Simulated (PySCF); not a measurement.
Gas-phase reaction: 4 F2 + C4H8 (trans-2-butene) ⇌ 4 CHF2 + 4 H

Energies from PySCF (xtb for GFN2), thermal terms from the rigid-rotor harmonic-oscillator model, ideal gas at 1 bar. † marks an energy on the PBE0/def2-TZVP geometry and frequencies; other levels use their own. CCSD(T) freezes the core. Open shells (unrestricted): CHF2 (multiplicity 2), H (multiplicity 2); the rest are closed-shell singlets. GFN2 has no spin-polarisation term. CHF2: computed as isolated molecules; such fragments, hydroxides, amides, oligomers or adducts are transient or little studied in the gas. CCSD(T) isn't extrapolated to the basis-set limit. The harmonic model lacks anharmonicity and excited electronic states, which grow with temperature; levels with a mode under 35 cm⁻¹ are left out. Internal rotation in C4H8 (trans-2-butene) is treated as a harmonic vibration of one conformer, which makes the entropy rough.

ΔH° and ΔS° at 298 K: BLYP/def2-TZVP† -90 kJ, 383 J/K; CCSD(T)/def2-SVP† -153 kJ, 383 J/K; GFN2-xTB 499 kJ, 381 J/K; HF/def2-TZVP† -756 kJ, 383 J/K.

With the heat capacities included, give log10 K (1 bar) at 600, 800, 1400, 1800, 2500 K from BLYP/def2-TZVP†, CCSD(T)/def2-SVP†, GFN2-xTB, HF/def2-TZVP†.


| T (K) | BLYP/def2-TZVP† | CCSD(T)/def2-SVP† | GFN2-xTB | HF/def2-TZVP† |
|---|---|---|---|---|
| 600 | 28.3 | 33.8 | -23.1 | 86.3 |
| 800 | 26.6 | 30.8 | -11.9 | 70.1 |
| 1400 | 24.7 | 27.1 | 2.7 | 49.6 |
| 1800 | 24.2 | 26.1 | 7.1 | 43.5 |
| 2500 | 23.7 | 25.0 | 11.4 | 37.6 |
